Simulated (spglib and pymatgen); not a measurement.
# Cs2KNdBr6: one structure

A powder of Cs2KNdBr6 is cubic.

Simulated powder pattern, Cu Kα, λ = 1.54184 Å (kinematic, ideal powder, no thermal factors, no anomalous dispersion; the 18 strongest lines at most, above 1 %, up to 2θ = 90°):

```json
[
 {"2θ (°)": "12.64", "I/Imax (%)": "21"},
 {"2θ (°)": "20.71", "I/Imax (%)": "44"},
 {"2θ (°)": "25.44", "I/Imax (%)": "72"},
 {"2θ (°)": "29.45", "I/Imax (%)": "100"},
 {"2θ (°)": "36.28", "I/Imax (%)": "20"},
 {"2θ (°)": "38.56", "I/Imax (%)": "7.8"},
 {"2θ (°)": "42.14", "I/Imax (%)": "73"},
 {"2θ (°)": "44.17", "I/Imax (%)": "5.9"},
 {"2θ (°)": "47.40", "I/Imax (%)": "11"},
 {"2θ (°)": "49.87", "I/Imax (%)": "31"},
 {"2θ (°)": "52.25", "I/Imax (%)": "25"},
 {"2θ (°)": "56.79", "I/Imax (%)": "12"},
 {"2θ (°)": "61.12", "I/Imax (%)": "11"},
 {"2θ (°)": "67.29", "I/Imax (%)": "12"},
 {"2θ (°)": "69.28", "I/Imax (%)": "31"},
 {"2θ (°)": "77.02", "I/Imax (%)": "23"},
 {"2θ (°)": "80.80", "I/Imax (%)": "6.3"},
 {"2θ (°)": "82.67", "I/Imax (%)": "8.9"}
]
```

Q: What lattice and cell parameters give these lines?

A: Centring F, a = b = c = 12.131 Å, α = β = γ = 90.00°. Lines: 12.64° (111), 20.71° (220), 25.44° (222), 29.45° (400), 36.28° (422), 38.56° (511)+(333), 42.14° (440), 44.17° (531), 47.40° (620), 49.87° (622), 52.25° (444), 56.79° (642), 61.12° (800), 67.29° (662), 69.28° (840), 77.02° (844), 80.80° (862)+(10 2 0), 82.67° (10 2 2)+(666). The structure behind the pattern has space group Fm-3m (No. 225); the lines alone need not fix it.

Structure: Materials Project mp-1112758, relaxed with DFT. By spglib and pymatgen, symprec 0.01 Å.
